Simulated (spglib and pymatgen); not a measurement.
Eu2Ga3Ir in P6₃/mmc

Space group P6₃/mmc (No. 194); a = 5.6409 Å, b = 5.6409 Å, c = 8.6603 Å, α = 90.00°, β = 90.00°, γ = 120.00°

```csv
atom,site,symmetry,x,y,z
Eu,4f,3m.,0.3333,0.6667,0.0531
Ga,6h,mm2,0.3187,0.1594,0.2500
Ir,2a,-3m.,0.0000,0.0000,0.0000
```

Task: Describe the stacking of atomic layers parallel to (101) and the surface mesh of an ideal cut.

Result: Surface mesh 5.641 Å × 10.335 Å, angle 105.8°, area 56.09 Å². The stacking repeats (up to a lateral shift) every 4.255 Å. Layers (atoms within 0.1 Å grouped), per mesh:

```json
[
 {"layer": "1", "height (Å)": "0.00", "atoms": "Eu", "gap to next (Å)": "0.19"},
 {"layer": "2", "height (Å)": "0.19", "atoms": "Ga", "gap to next (Å)": "0.29"},
 {"layer": "3", "height (Å)": "0.48", "atoms": "Ir", "gap to next (Å)": "0.29"},
 {"layer": "4", "height (Å)": "0.78", "atoms": "Ga", "gap to next (Å)": "0.19"},
 {"layer": "5", "height (Å)": "0.97", "atoms": "Eu", "gap to next (Å)": "0.71"},
 {"layer": "6", "height (Å)": "1.68", "atoms": "Eu", "gap to next (Å)": "0.55"},
 {"layer": "7", "height (Å)": "2.22", "atoms": "Ga2", "gap to next (Å)": "0.39"},
 {"layer": "8", "height (Å)": "2.61", "atoms": "Ir", "gap to next (Å)": "0.39"},
 {"layer": "9", "height (Å)": "3.00", "atoms": "Ga2", "gap to next (Å)": "0.55"},
 {"layer": "10", "height (Å)": "3.55", "atoms": "Eu", "gap to next (Å)": "0.71"}
]
```

Coordinates from mp-609413 of the Materials Project (computed, not measured). By spglib and pymatgen, symprec 0.01 Å.
